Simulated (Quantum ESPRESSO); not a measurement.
Quantum ESPRESSO 7.5, DFT, PBE, plane waves, PseudoDojo 0.5 standard norm-conserving PBE (local tails restored to the Coulomb form): fcc Al, atoms displaced (Al32), 32 atoms. Basis and mesh were picked for this test and aren't claimed converged.

```json
{
  "cell": "8.10, 8.10, 8.10 Å; 90, 90, 90°",
  "distance_to_the_nearest_atom": "2.75 to 2.85 Å",
  "task": "scf",
  "ecutwfc": "40 Ry",
  "ecutrho": "160 Ry",
  "occupations": "smearing",
  "smearing": "mv",
  "degauss": "0.02 Ry",
  "conv_thr": "3.2e-08 Ry",
  "tprnfor": "true",
  "tstress": "false",
  "k-point pools (-nk)": "1",
  "mixing_mode": "plain (default)",
  "mixing_beta": "0.7 (default)",
  "mixing_ndim": "8 (default)",
  "k-points computed (base settings)": "1",
  "bands (base settings)": "58",
  "electrons (base settings)": "96",
  "G-vectors of the density (base settings)": "61233",
  "FFT grid (base settings)": "64×64×64"
}
```

Hardware: Intel Xeon 6 (Granite Rapids), 96 cores on 1 socket, 2 hardware threads a core, 3 L3 cache groups, 3 NUMA nodes.

Wall times, medians of two to five repeats, each run alone on the node (launch to exit). Processes are pinned to neighbouring cores unless said otherwise. The build: conda-forge: Open MPI 5.0, OpenMP, OpenBLAS 0.3.34 (pthreads), FFTW, ScaLAPACK, ELPA; another build can shift the numbers. Scratch files lie in a memory file system.

All on 4 ranks. Base settings, kept where nothing else is said: k_points = gamma, nosym = false (default), diagonalization = david (default). The candidates, on 4 cores each, agree within 1.0 meV/atom in energy, 10 meV/Å in forces (largest component):
A. k_points = 1×1×1, diagonalization = paro
B. diagonalization = paro
C. nosym = true
D. k_points = 1×1×1
E. the base settings

Q: Which choice gives the shortest wall time?

A: C and E, at 4.0 s, level within 8 % or the scatter of repeats. At the other end A takes 3.9× as long.

| candidate | wall time | repeats | SCF iterations |
|---|---|---|---|
| C | 4.0 s | 3 runs within 1 % | 21 |
| E | 4.0 s | 3 runs within 1 % | 21 |
| D | 6.5 s | 2 runs within 1 % | 16 |
| B | 7.1 s | 2 runs within 1 % | 16 |
| A | 16 s | 2 runs within 1 % | 16 |

From the slowest to the fastest: The largest move is in non-local projectors (h_psi:calbec, add_vuspsi, s_psi): 5.3 s to 0.56 s.
